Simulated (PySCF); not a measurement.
SMILES C[SiH](C)[SiH2][Si](F)(F)F (C2H9F3Si3) at its GFN2-xTB optimised geometry (Å):

```
17

Si     0.1445     2.5363    -1.6193
F      0.1242     4.1270    -1.5382
F     -0.3988     2.2902    -3.0981
F      1.7049     2.2557    -1.8115
Si    -0.8197     1.2549     0.0000
Si    -0.0286    -0.9454     0.0000
C     -0.6522    -1.8606     1.5495
C      1.8765    -0.9454     0.0000
H     -0.5956     1.9539     1.2808
H     -2.2787     1.3482    -0.1902
H     -0.4869    -1.7021    -1.1839
H     -0.3241    -1.3676     2.4603
H     -1.7371    -1.8975     1.5721
H     -0.2900    -2.8841     1.5841
H      2.2787    -1.9539    -0.0359
H      2.2688    -0.4068    -0.8577
H      2.2734    -0.4688     0.8926
```

Level of theory: PBE0/def2-SVP run with PySCF 2.14.0.

Map of the electron localisation function on the plane z = 1.0 Å:

```
|                             |
|                             |
|                             |
|                             |
|          .-=-.              |
|         .+%%%*:             |
|        .-%@@@@*:            |
|     .. .=@@@@@%-            |
|    .::..=@@@@@%=.           |
|    -==-:=%@@@@#-            |
|   .-++=:-*%@@%+.            |
|    :==-::-+**+:.     .      |
|    .:::.::=++=:.   :*#+:    |
|        ..:=++=:.  -%@@@*.   |
|          .-==-:. .#@@@@%-   |
|          .:-=-:..-%@@@@@=   |
|          .-++=:::=%@@@@%-   |
|        ..-*%%#=---*@@@%=.   |
|      =*#*+#@@@*-::-+*+-.    |
|     =%@@%##%@@*:..::::.     |
|     *@@@@#**%#+.  .:-:.     |
|     +@@@%*+*#*=.   :==-.    |
|     :#%%*=+#%%+.   .==-.    |
|      :-:.:+%@@#:    .:.     |
|          .*@@@%-            |
|          .+@@@%-            |
|           -#%%+.            |
|            :-:.             |
|                             |
```
Scale: ten equal steps from 0.000 (start of ' ') to 0.999 (end of '@'), in the order ' .:-=+*#%@'; x runs from -4.50 to 4.50, y from -4.50 (bottom) to 4.50 (top).
